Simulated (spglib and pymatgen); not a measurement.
## Na$_{3}$Tl$_{4}$ in R3m

Space group R3m, hexagonal axes (No. 160); a = b = 5.377 Å, c = 26.075 Å, α = β = 90.00°, γ = 120.00°

| atom | site | symmetry | x | y | z |
|---|---|---|---|---|---|
| Na | 3a | 3m | 0.0000 | 0.0000 | 0.6250 |
| Na | 3a | 3m | 0.0000 | 0.0000 | 0.0053 |
| Na | 3a | 3m | 0.0000 | 0.0000 | 0.4945 |
| Tl | 3a | 3m | 0.0000 | 0.0000 | 0.3715 |
| Tl | 3a | 3m | 0.0000 | 0.0000 | 0.8752 |
| Tl | 3a | 3m | 0.0000 | 0.0000 | 0.7538 |
| Tl | 3a | 3m | 0.0000 | 0.0000 | 0.2496 |

Problem. Describe the stacking of atomic layers parallel to (100) and the surface mesh of an ideal cut.

Solution. Surface mesh 5.377 Å × 26.075 Å, angle 90.0°, area 140.21 Å². The stacking repeats (up to a lateral shift) every 1.552 Å. Layers (atoms within 0.1 Å grouped), per mesh:

```
layer  height (Å)    atoms  gap to next (Å)
-----  ----------  -------  ---------------
1            0.00  Na3 Tl4             1.55
```

Coordinates from mp-1221203 of the Materials Project (computed, not measured). (spglib and pymatgen; tolerance 0.01 Å.)
